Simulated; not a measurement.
HO, SMILES `[OH+]` (lower triplet) (charge 1, multiplicity 3). The linear singlet lies higher and needs more than one determinant, so no gap is given.

Cartesian coordinates (Å):
SMILES: [OH+]
```xyz
2

O      0.5203     0.0000     0.0000
H     -0.5203     0.0000     0.0000
```
Charge +1, spin multiplicity 3.

Give the natural occupations of the active orbitals, the CASSCF energy and the corrected energy for frozen-core fic-MRCISD+Q@CASSCF(4e,4o)/cc-pVTZ // B3LYP-D3(BJ)/def2-TZVP.


```yaml
natural_occupations: 1.97, 1.00, 1.00, 0.03
CASSCF energy: -75.0214 Ha
corrected_energy: -75.1688 Ha
weight_of_the_reference: 0.969
```
